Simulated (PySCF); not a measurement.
Lowest empty level (eV) of eight silicon and germanium compounds: PBE beside CAM-B3LYP, computed with PySCF for isolated molecules in the bases named; differences from unrounded values. The eight are the first of their class met in an unordered collection, after screening for sound electronic states; none was chosen by its value. Each molecule has one DFT geometry for both levels.

| molecule | basis | CAM-B3LYP | PBE | difference |
|---|---|---|---|---|
| BFH6O2Si2, SMILES OB(O)[SiH2][SiH2]F | def2-TZVP | -0.04 | -1.93 | -1.89 |
| C2H6O2Si2, SMILES C1O[SiH2][SiH2]OC=1 | def2-TZVP | 0.18 | -1.73 | -1.92 |
| CH4ClFOSi, SMILES [Si@@H](Cl)(F)CO | def2-TZVP | 0.82 | -1.06 | -1.87 |
| C2H5ClOSi, SMILES C=CO[SiH2]Cl | def2-TZVP | 1.05 | -0.85 | -1.91 |
| C₂H₆N₂OSi, SMILES C(=N[SiH2]NC)=O | def2-TZVP | 1.17 | -0.66 | -1.83 |
| CH₅BrGe, SMILES [CH3][GeH2][Br] | def2-TZVPD | 0.39 | -1.28 | -1.66 |
| CH7BO2Si, SMILES OB(OC)[SiH3] | def2-TZVP | 0.81 | -1.18 | -1.99 |
| CH8GeSi, SMILES [GeH3][SiH2]C | def2-TZVP | 1.19 | -0.53 | -1.72 |

PBE lies below CAM-B3LYP in 8 and above it in 0 of the eight; the mean signed difference is -1.85 and the largest -1.99 eV.
